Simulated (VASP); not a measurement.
**ZnH with vdW-DF: from relaxation to properties**

What structure does ZnH take at this level, and what are its properties? The steps: rough relaxation of the start cell, relaxing cell and atoms (vdW-DF), second relaxation, single point with fields (vdW-DF), band structure (vdW-DF), density of states (vdW-DF), electric field gradients (vdW-DF), vibrations at Γ (vdW-DF), optical spectrum (vdW-DF) and band structure (vdW-DF), changed input. The cell is generated by rule, not measured, and may not be a known phase.

Method: vdW-DF; plane waves and PAW (Zn, H); invented cell, in VASP 6.6.1.

Most raw output is cut from this account.

### Step 1. The structure

Before any relaxation, the start is as follows. It takes space group P3m1 (No. 156, trigonal). The conventional cell has a = 3.826 Å, b = 3.826 Å, c = 4.069 Å, α = 90.00°, β = 90.00°, γ = 120.00°. Nearest to Zn lie 3 H at 2.22 Å. Nearest to Zn lie 1 H at 1.19 Å. Nearest to H lie 1 Zn at 1.19 Å. Nearest to H lie 1 H at 1.43 Å and 1 Zn at 1.45 Å. Farther neighbours are not listed.

### Step 2. Rough relaxation of the start cell

The start is only an estimate, so a cheap relaxation brings it near a minimum before any careful run. The first vdW-DF uses revPBE exchange and tends to overestimate distances. LUSE_VDW switches on a nonlocal correlation term for dispersion.

The input, INCAR:

```
SYSTEM = ZnH
PREC = Normal
ENCUT = 400
EDIFF = 1E-05
NELM = 60
ISMEAR = 0
SIGMA = 0.05
LREAL = .FALSE.
ALGO = Fast
GGA = RE
AGGAC = 0
LUSE_VDW = .TRUE.
LASPH = .TRUE.
NBANDS = 19
LORBIT = 11
LWAVE = .FALSE.
LCHARG = .FALSE.
KPAR = 2
IBRION = 2
NSW = 40
ISIF = 3
EDIFFG = -0.04
```

The input, POSCAR:

```
ZnH
1.0
    3.8255707500      0.0000000000      0.0000000000
   -1.9127853800      3.3130414500      0.0000000000
    0.0000000000      0.0000000000      4.0685077800
Zn H
2 2
Direct
    0.0000000000      0.0000000000      0.1643967000
    0.3333333300      0.6666666700      0.4606965400
    0.3333333300      0.6666666700      0.7530271900
    0.3333333300      0.6666666700      0.1039704000
```

The input, KPOINTS:

```
Automatic mesh
0
Gamma
5 5 4
0 0 0
```

The projector-augmented-wave data sets are Zn and H (PBE family, release 64).

Started as:

```sh
> mpirun -np 2 vasp_std
```

It took 5.5 min on 2 MPI ranks of AMD EPYC 7R43, shared host; peak memory 0.42 GiB; 11 min of CPU time.

The k-mesh is coarse for a metal. This relaxation is a rough one on cheap settings, only to bring the start near its minimum. The PAW data sets were made with PBE, which is usual practice but a small mismatch for other functionals. After so large a change of volume the plane waves of the start cell no longer fit, so the final stress carries a basis-set error. The run keeps the 6 symmetry operations of its start, so it cannot find a distortion of lower symmetry.

The steps of the relaxation (22 of 40):

```
step  energy less that of the first step (eV)  largest force (eV/Å)  pressure (GPa)  volume (Å³)
   1                                   0.0000                9.5537           23.42        51.57
   3                                  -0.2472                5.7092            7.45        65.41
   5                                  -1.0744                5.3182            7.14        57.98
   7                                  -1.7951                0.4806            1.28        62.31
   8                                  -1.7977                0.4177            1.89        61.62
  10                                  -1.8216                0.4370            1.18        63.18
  12                                  -1.9594                0.8228           -0.69        76.21
  14                                  -2.0038                0.9207           -0.90        81.97
  16                                  -2.0646                0.4523           -0.25        85.39
  18                                  -2.0739                0.2696           -0.36        87.19
  20                                  -2.0767                0.1694           -0.25        86.71
  21                                  -2.0794                0.1938            0.07        85.87
  23                                  -2.0794                0.1698           -0.08        85.93
  25                                  -2.0850                0.1827            0.49        85.10
  27                                  -2.0911                0.1159           -0.12        85.68
  29                                  -2.0924                0.2233           -0.06        86.19
  31                                  -2.0947                0.1493            0.12        86.50
  33                                  -2.0988                0.1317           -0.01        87.64
  34                                  -2.1000                0.1004            0.15        87.82
  36                                  -2.1053                0.0991           -0.31        89.53
  38                                  -2.1117                0.2032           -0.02        89.05
  40                                  -2.1141                0.0356           -0.13        88.83
```

```
     cell as run  before  after   change
           a (Å)   3.826  4.541  +18.7 %
           b (Å)   3.826  4.541  +18.7 %
           c (Å)   4.069  4.974  +22.3 %
volume (Å³/atom)   12.89  22.21  +72.3 %
```

The atoms that moved most (Å, as changes of fractional coordinates times the final cell):

```
atom     dx     dy      dz  length
 Zn1  0.000  0.000   0.379   0.379
 Zn2  0.000  0.000  -0.224   0.224
  H3  0.000  0.000  -0.138   0.138
  H4  0.000  0.000  -0.017   0.017
```

The relaxed structure:

```
Zn H
1.0
     4.54097    0.00000    0.00000
    -2.27049    3.93260    0.00000
     0.00000    0.00000    4.97450
Zn H
2 2
Cartesian
  0.0000 0.0000 1.1969
  0.0000 2.6217 2.0679
  0.0000 2.6217 3.6078
  0.0000 2.6217 0.5000
```

This step gave:

```
electrons                       : 26
bands                           : 19
irreducible k-points            : 17
symmetry operations             : 6
free energy (TOTEN)             : -0.007074 eV
energy at zero smearing         : -0.006228 eV
Fermi energy                    : -1.059 eV
pressure                        : -0.1255 GPa
metallic                        : yes
SCF cycles over all ionic steps : 265
```

It ends with a largest force of 0.036 eV/Å and a pressure of -0.13 GPa.

### Step 3. Relaxing cell and atoms (vdW-DF)

Properties are meant for the cell that this level of theory prefers, so cell and atoms are relaxed first (ISIF = 3) until forces and stress are small; EDIFFG sets the threshold.

The input, INCAR:

```
SYSTEM = ZnH
PREC = Accurate
ENCUT = 400
EDIFF = 1E-06
NELM = 100
ISMEAR = 0
SIGMA = 0.05
LREAL = .FALSE.
ALGO = Normal
GGA = RE
AGGAC = 0
LUSE_VDW = .TRUE.
LASPH = .TRUE.
NBANDS = 19
LORBIT = 11
LWAVE = .FALSE.
LCHARG = .FALSE.
KPAR = 2
IBRION = 2
NSW = 60
ISIF = 3
EDIFFG = -0.01
```

The input, POSCAR:

```
ZnH
1.0
    4.5409743530     -0.0000000012      0.0000000000
   -2.2704871835      3.9325991427      0.0000000000
    0.0000000000      0.0000000000      4.9744953917
Zn H
2 2
Direct
    0.0000000000      0.0000000000      0.2406151710
    0.3333333300      0.6666666700      0.4157085589
    0.3333333300      0.6666666700      0.7252586789
    0.3333333300      0.6666666700      0.1005084212
```

KPOINTS is that of step 2.

Started as:

```sh
> mpirun -np 2 vasp_std
```

Run time: 27 min. Hardware: 2 MPI ranks; peak memory 0.67 GiB.

The relaxation used up its NSW steps before forces and stress met EDIFFG.

### Step 4. Second relaxation

A relaxation keeps the plane waves of the cell it began with, so it is repeated from the new cell, on a basis made for it.

INCAR is that of step 3.

The input, POSCAR:

```
ZnH
1.0
    5.0399329183     -0.0000000025      0.0000000000
   -2.5199664679      4.3647099344      0.0000000000
    0.0000000000      0.0000000000      5.4246041794
Zn H
2 2
Direct
    0.0000000000      0.0000000000      0.2824139397
    0.3333333300      0.6666666700      0.4006857221
    0.3333333300      0.6666666700      0.6842185482
    0.3333333300      0.6666666700      0.1147726200
```

KPOINTS is that of step 3.

Started as:

```sh
> mpirun -np 2 vasp_std
```

Elapsed: 7 min, on 2 MPI ranks; peak memory 0.87 GiB; 14 min of CPU time.

The gap is read on the k-mesh alone, so it is an upper bound where the band edges lie off the mesh.

Step by step:

```
step  energy less that of the first step (eV)  largest force (eV/Å)  pressure (GPa)  volume (Å³)
   1                                   0.0000                0.0265            0.07       119.33
   2                                  -0.0001                0.0200            0.08       119.56
   3                                  -0.0001                0.0825           -0.01       119.93
   4                                  -0.0001                0.0434            0.03       119.72
   5                                  -0.0002                0.0327            0.07       119.88
   6                                  -0.0005                0.0069            0.06       120.37
   7                                  -0.0006                0.0659            0.02       121.35
   8                                  -0.0006                0.0369            0.04       120.93
   9                                  -0.0006                0.0262           -0.01       121.21
  10                                  -0.0006                0.0279            0.05       121.20
  11                                  -0.0007                0.0092            0.03       121.24
```

```
conventional cell, symmetrised  before  after  change
                         a (Å)   5.040  5.076  +0.7 %
                         b (Å)   5.040  5.076  +0.7 %
                         c (Å)   5.425  5.434  +0.2 %
              volume (Å³/atom)   29.83  30.31  +1.6 %
```

The relaxed structure:

```xyz
4
Lattice="5.0756 0.0000 0.0000 -2.5378 4.3956 0.0000 0.0000 0.0000 5.4343" Properties=species:S:1:pos:R:3 pbc="T T T"
Zn    0.0000    0.0000    1.5377
Zn    0.0000    2.9304    2.1757
H     0.0000    2.9304    3.7141
H     0.0000    2.9304    0.6266
```

A gap read on the k-mesh alone can miss the band edges.

Numbers from this step:

* free energy (TOTEN): -0.3435 eV
* Fermi energy: -2.280 eV
* pressure: 0.02885 GPa
* metallic: no
* valence top at k: 0, 0, 0.5
* conduction bottom at k: 0.4, 0.2, 0
* least direct gap at k: 0.4, 0.2, 0
* SCF cycles over all ionic steps: 70
* gap on the k-mesh: 0.9301 eV
* least direct gap on the k-mesh: 2.859 eV

It ends with a largest force of 0.009 eV/Å and a pressure of 0.03 GPa.

### Step 5. Single point with fields (vdW-DF)

The relaxed cell gets a fresh self-consistent run, on a basis set for its own volume, to fix the density and to check the remaining stress.

INCAR, as its differences from that of step 4:

```diff
@@ -16,7 +16,5 @@
 LWAVE = .FALSE.
-LCHARG = .FALSE.
-KPAR = 2
-IBRION = 2
-NSW = 60
-ISIF = 3
-EDIFFG = -0.01
+LCHARG = .TRUE.
+ISIF = 2
+LELF = .TRUE.
+LVHAR = .TRUE.
```

The input, POSCAR:

```
ZnH
1.0
    5.0755590450     -0.0000000026      0.0000000000
   -2.5377795314      4.3955630650      0.0000000000
    0.0000000000      0.0000000000      5.4342897455
Zn H
2 2
Direct
    0.0000000000      0.0000000000      0.2829697608
    0.3333333300      0.6666666700      0.4003571011
    0.3333333300      0.6666666700      0.6834503945
    0.3333333300      0.6666666700      0.1153135736
```

KPOINTS is that of step 4.

Started as:

```sh
> mpirun -np 2 vasp_std
```

Wall time 38 s (2 MPI ranks); peak memory 0.6 GiB; 74 s of CPU time.

Numbers from this step:

```yaml
scf_cycles: 13
bands: 20
free_energy_toten: -0.3473 eV
fermi_energy: -2.260 eV
pressure: 0.05147 GPa
gap_on_the_k_mesh: 0.9302 eV
least_direct_gap_on_the_k_mesh: 2.860 eV
```

Valence electrons inside each PAW sphere by angular momentum. Sphere charges, by row:

```
atom  s (e)  p (e)  d (e)  tot (e)
 Zn1  0.846  0.041  9.738    10.62
 Zn2  0.703  0.423   9.71    10.84
  H3   0.54   0.01      0     0.55
  H4  0.539   0.01      0    0.549
```

ELF in the ac plane at fractional y = 0.667, with atoms of Zn and H within 0.2 Å of it. It is the smooth field of the valence electrons, not physical close to the nuclei.

Ten even steps from '_' (0.01 × 1e-1) to '@' (9.99 × 1e-1), each cell a mean:
```
____..::----::______________
________....________________
__::**%%@@@@%%++::__________
..**@@@@@@@@@@@@**..________
..**@@@@@@@@@@@@++..________
..--++**####**++--__________
__::::::::::::::..____....__
....::..____..::......::::..
....::______..::....::----::
....::::....::::....::----::
..::--==++++==--....::----::
__::##@@@@@@@@**::__..----..
__--%%@@@@@@@@%%::__..::::..
__..**@@@@@@@@**..____....__
```
Columns run along a (5.1 Å), rows up along c (5.4 Å). Atoms in or near the plane, at fractional coordinates: Zn at (0.33, 0.40), H at (0.33, 0.68), H at (0.33, 0.12).

Electrostatic potential energy in the ac plane at fractional y = 0.667, with atoms of Zn and H within 0.2 Å of it. With pseudopotentials it is smooth inside the atoms' cores, unlike the true potential.

Values in eV, 14 rows by 14 columns, each cell a mean:
```
  5   5   5   5   4   4   5   5   5   5   4   4   4   4
  5   5   5   5   5   5   5   5   5   5   5   4   4   5
  5   5   5   4   2   2   4   5   5   5   5   5   5   5
  5   5   4   0  -8  -8   1   4   5   5   5   4   4   5
  4   4   3  -2 -11 -11  -1   4   4   4   4   4   4   4
  4   3   2  -2  -7  -7  -1   2   3   4   4   4   4   4
  3   1  -3  -9 -10 -10  -9  -2   2   3   3   4   4   3
  2   0  -8 -10  -8  -8 -10  -6   0   2   3   3   3   3
  2  -1  -8  -9  -8  -8 -10  -7   0   2   2   2   2   2
  2   1  -5 -10 -10 -10 -10  -3   1   2   2   2   2   2
  3   2   1  -3  -8  -8  -3   1   3   3   2   2   2   2
  3   4   3  -2 -10 -10   0   3   4   3   3   3   3   3
  4   4   4  -2 -11 -10   0   4   4   4   4   3   3   4
  4   5   4   3  -1   0   3   4   5   4   4   4   4   4
```
Columns run along a (5.1 Å; values clipped at the 3rd and 97th percentile), rows up along c (5.4 Å). Atoms in or near the plane, at fractional coordinates: Zn at (0.33, 0.40), H at (0.33, 0.68), H at (0.33, 0.12).

Valence density in the ac plane at fractional y = 0.667, with atoms of Zn and H within 0.2 Å of it. It is the smooth field of the valence electrons, not physical close to the nuclei.

Ten steps, logarithmic in the rise over the least value, from '0' (0 e/Å³) to '9' (14 e/Å³), each cell a mean:
```
00000000000000
00000000000000
00011110000000
00123320000000
00134421000000
00123321000000
00246631000000
01379962100000
01379972100000
01257742100000
00133321000000
00134421000000
00124421000000
00012210000000
```
Columns run along a (5.1 Å), rows up along c (5.4 Å). Atoms in or near the plane, at fractional coordinates: Zn at (0.33, 0.40), H at (0.33, 0.68), H at (0.33, 0.12).

In this run the pressure is 0.05 GPa, small enough to go on.

### Step 6. Band structure (vdW-DF)

The mesh alone shows little of the dispersion and can miss band extrema, so KPOINTS_OPT adds a path through the symmetry points after the self-consistent cycle.

INCAR, as its differences from that of step 5:

```diff
@@ -13,8 +13,6 @@
 LASPH = .TRUE.
-NBANDS = 19
+NBANDS = 27
 LORBIT = 11
 LWAVE = .FALSE.
-LCHARG = .TRUE.
-ISIF = 2
-LELF = .TRUE.
-LVHAR = .TRUE.
+LCHARG = .FALSE.
+KPAR = 2
```

POSCAR is that of step 5.

KPOINTS is that of step 5.

The input, KPOINTS_OPT:

```
Line mode
16
Line-mode
Reciprocal
  0.00000000   0.00000000   0.00000000 GAMMA
  0.50000000   0.00000000   0.00000000 M

  0.50000000   0.00000000   0.00000000 M
  0.33333333   0.33333333   0.00000000 K

  0.33333333   0.33333333   0.00000000 K
  0.00000000   0.00000000   0.00000000 GAMMA

  0.00000000   0.00000000   0.00000000 GAMMA
  0.00000000   0.00000000   0.50000000 A

  0.00000000   0.00000000   0.50000000 A
  0.50000000   0.00000000   0.50000000 L

  0.50000000   0.00000000   0.50000000 L
  0.33333333   0.33333333   0.50000000 H

  0.33333333   0.33333333   0.50000000 H
  0.00000000   0.00000000   0.50000000 A

  0.50000000   0.00000000   0.50000000 L
  0.50000000   0.00000000   0.00000000 M

  0.33333333   0.33333333   0.00000000 K
  0.33333333   0.33333333   0.50000000 H
```

Started as:

```sh
> mpirun -np 2 vasp_std
```

Run time: 2.2 min. Hardware: 2 MPI ranks; peak memory 0.87 GiB; 4.4 min of CPU time.

Numbers from this step:

```yaml
scf_cycles: 14
bands: 27
fermi_energy: -2.303 eV
pressure: 0.03806 GPa
least_gap_on_mesh_and_path: 0.6819 eV
least_direct_gap_on_mesh_and_path: 2.610 eV
conduction_bottom_at_k: 0.3333, 0.3333, 0
least_direct_gap_at_k: 0.3333, 0.3333, 0
```

The electronic bands at the labelled points (eV, zero at the valence-band top; v1 is the highest filled band, c1 the lowest empty one):

```
          point     v4     v3     v2     v1    c1    c2    c3    c4
              Γ  -6.33  -5.32  -2.15  -0.28  2.77  3.02  3.02  5.51
0.47 of the way  -6.33  -5.05  -2.09  -1.16  2.41  2.62  3.28  4.89
              M  -6.32  -4.54  -2.31  -1.93  1.93  2.38  3.55  4.51
0.47 of the way  -6.32  -4.48  -2.34  -1.93  1.12  3.12  3.76  4.84
              K  -6.31  -4.40  -2.41  -1.93  0.68  3.36  3.92  6.06
0.47 of the way  -6.33  -4.87  -2.07  -1.56  1.66  2.89  3.73  5.08
              Γ  -6.33  -5.32  -2.15  -0.28  2.77  3.02  3.02  5.51
0.47 of the way  -6.33  -5.23  -2.68  -0.13  3.09  3.09  3.13  5.50
              A  -6.33  -5.07  -3.26   0.00  3.13  3.18  3.18  5.81
0.47 of the way  -6.33  -4.78  -3.15  -0.97  2.59  2.74  3.33  5.74
              L  -6.32  -4.23  -3.01  -2.11  2.13  2.37  3.05  5.65
0.47 of the way  -6.32  -4.18  -3.00  -2.16  1.39  2.52  3.95  5.07
              H  -6.31  -4.08  -2.98  -2.25  0.96  2.57  4.64  4.68
0.47 of the way  -6.33  -4.59  -3.09  -1.40  1.90  2.68  3.89  5.63
              A  -6.33  -5.07  -3.26   0.00  3.13  3.18  3.18  5.81
      jump to L  -6.32  -4.23  -3.01  -2.11  2.13  2.37  3.05  5.65
0.47 of the way  -6.32  -4.40  -2.56  -2.17  2.04  2.55  3.13  5.02
              M  -6.32  -4.54  -2.31  -1.93  1.93  2.38  3.55  4.51
      jump to K  -6.31  -4.40  -2.41  -1.93  0.68  3.36  3.92  6.06
0.47 of the way  -6.31  -4.29  -2.39  -2.34  0.80  3.18  4.01  5.44
              H  -6.31  -4.08  -2.98  -2.25  0.96  2.57  4.64  4.68
```

Of the projections kept (Zn, H), the largest for each band there; the rest of the weight can lie on other orbitals:

```
point       v4       v3       v2       v1       c1       c2       c3       c4
    Γ  Zn 1.00  Zn 0.89   H 0.58  Zn 0.77  Zn 0.87  Zn 0.99  Zn 0.99  Zn 0.82
    M  Zn 1.00  Zn 0.82  Zn 0.95   H 0.61  Zn 0.99  Zn 0.73  Zn 0.89  Zn 0.91
    K  Zn 1.00  Zn 0.81  Zn 1.00   H 0.62  Zn 0.99  Zn 0.63  Zn 1.00  Zn 0.95
    Γ  Zn 1.00  Zn 0.89   H 0.58  Zn 0.77  Zn 0.87  Zn 0.99  Zn 0.99  Zn 0.82
    A  Zn 1.00  Zn 0.88   H 0.62  Zn 0.80  Zn 0.68  Zn 0.99  Zn 0.99  Zn 0.99
    L  Zn 1.00  Zn 0.82   H 0.64  Zn 0.97  Zn 0.99  Zn 0.94  Zn 0.77  Zn 0.68
```

The path lowers the gap by 0.25 eV against the mesh alone, so a band edge lies off the mesh.

The path shows an indirect gap of 0.68 eV (valence top at A, conduction bottom at K). The least direct gap is 2.61 eV.

(Part 1 of 2 ends here.)

[Lines on the potential files, build, host, timing and source positions are cut from VASP's logs without a mark.]

[Logs are printed without paths, hosts, clocks, repeated set-up lines and the standing remarks that a program may print on its own settings, such as how far it seeks lower states.]

[Hosts, paths, dates, database ids (printed as entryN), source tags and the programs' standing remarks are cut or masked in the printed files.]

[A measured line is paired with the nearest computed mode of its activity, which favours agreement.]

[In band tables of VASP the shares of atoms and orbitals are scaled to a sum of 1 inside the atoms' spheres.]
